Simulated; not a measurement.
A zone-centre phonon calculation of MgCu3 (I4/mmm, 4 atoms in the cell) with the program.

Computed with LDA (PW92), default PAW files made with PBE (plane waves).

```
MgCu3
1.0
   -1.81832     1.81832     3.64619
    1.81832    -1.81832     3.64619
    1.81832     1.81832    -3.64619
Mg Cu
1 3
Direct
  0.00000   0.00000   0.00000
  0.50000   0.50000   0.00000
  0.75000   0.25000   0.50000
  0.25000   0.75000   0.50000
```

Reference input (self-consistent single point, DFT, PBEsol, plane waves, default PAW files made with PBE): basis.ecutwfc = 30.9 Ry; kpoints.mp_grid.grid = 9 9 9; kpoints.mp_grid.shift = 0.5 0.5 0.5; hamiltonian.xc = pbesol; hamiltonian.pseudopotentials = {kind: paw} (the program's default PAW files); scf.occupations.method = cold; scf.occupations.width = 0.0037 Ry. This run's input differs from it in these lines:

Input for the program:
```diff
@@ -16,3 +16,3 @@
 hamiltonian:
-  xc: pbesol
+  xc: lda
   pseudopotentials: { kind: paw }
@@ -20,6 +20,5 @@
   occupations: { method: cold, width: 0.0037 Ry }
-output:
-  forces: true
-  eigenvalues: true
-  stress: true
+  convergence: { dr2_threshold: 1.0e-04 eV }
+phonons:
+  method: dfpt
```

Log, with long lists cut:

```
SCF iter   1: F=—  HF=-21568.960182 eV  |F-HF|=—  |Δ(HF+E_count)|=         —  Δρ=1.62e-2  dr2=5.07e-2  ethr=1.77e-3  ⟨swp⟩=5.9  Hψ=18139  notcnv=0  defer=3
all-band conjugate gradients solve this SCF's bands
preconditioner: auto → Kerker (q_TF=auto, 2.882 Å⁻¹)
SCF iter   2: F=—  HF=-21568.941897 eV  |F-HF|=—  |Δ(HF+E_count)|=   1.83e-2  S|Δr|=    0.00e0  Δρ=2.56e-3  dr2=2.61e-3  ethr=7.57e-5  ⟨swp⟩=2.0  Hψ=10578  notcnv=0  defer=297
   [... lines left out ...]
SCF iter   5: F=—  HF=-21568.940496 eV  |F-HF|=—  |Δ(HF+E_count)|=   9.91e-5  S|Δr|=    0.00e0  Δρ=2.42e-4  dr2=5.29e-5  ethr=1.49e-7  ⟨swp⟩=11.6  Hψ=45020  notcnv=0
SCF iter   6: F=—  HF=-21568.940480 eV  |F-HF|=—  |Δ(HF+E_count)|=   1.51e-5  S|Δr|=    0.00e0  Δρ=2.07e-4  dr2=1.43e-5  ethr=7.89e-8  ⟨swp⟩=11.1  Hψ=46440  notcnv=0
SCF iter   7: F=-21568.940476 eV  HF=-21568.940476 eV  |F-HF|=1.27e-7  |Δ(HF+E_count)|=   4.14e-6  S|Δr|=    0.00e0  Δρ=3.75e-5  dr2=5.77e-7  ethr=2.14e-8  ⟨swp⟩=9.8  Hψ=43312  notcnv=0
SCF 1 converged in 7 iterations: F = -21568.940476 eV  dr2 = 5.77e-7
DFPT response loops at Γ: preconditioner auto → Kerker (q_TF=auto, 2.882 Å⁻¹) (partly filled bands, converged f_vac=0.000) …
Stability not checked (fill_not_monotonic)
Free energy (F): -21568.940476 eV
Internal energy: -21568.940454 eV  (E = F + TS)
E sigma→0 (E₀):  -21568.940469 eV
Entropy (-TS):   -0.000022 eV (-0.006 meV/atom)
Fermi energy:    15.015241 eV
   [... lines left out ...]
  ASR residual: 8.586e-3 → 0.000e0 eV/Å²; symmetrization residual: 2.485e-5 eV/Å²
  ASR residual per site (eV/Å²): 2.49e-3 8.59e-3 2.84e-3 2.84e-3
  Γ frequencies (cm⁻¹): 0.00 0.00 0.00 162.62 169.28 171.77 171.77 184.45 184.45 323.95 323.95 328.92
  non-analytic LO–TO correction: not included (Born effective charges unavailable; polar crystals: no LO–TO splitting at Γ)
```

The run converged in 7 iterations. 

Summary of the result:
Free energy E − TS (on the zero of these files): -21568.9405 eV
Fermi level (on the code's own zero): 15.02 eV
Zone-centre frequencies (cm⁻¹; negative means imaginary): 0, 0, 0, 163, 169, 172, 172, 184, 184, 324, 324, 329

The starting cell comes from a database of computed structures (which also holds hypothetical and non-ambient phases and stackings), without a prior relaxation at this level. Its lattice was rescaled by a random factor within 2.5 % of one. Spin polarisation is off.

Cost on one core of a shared machine: roughly 2 min.
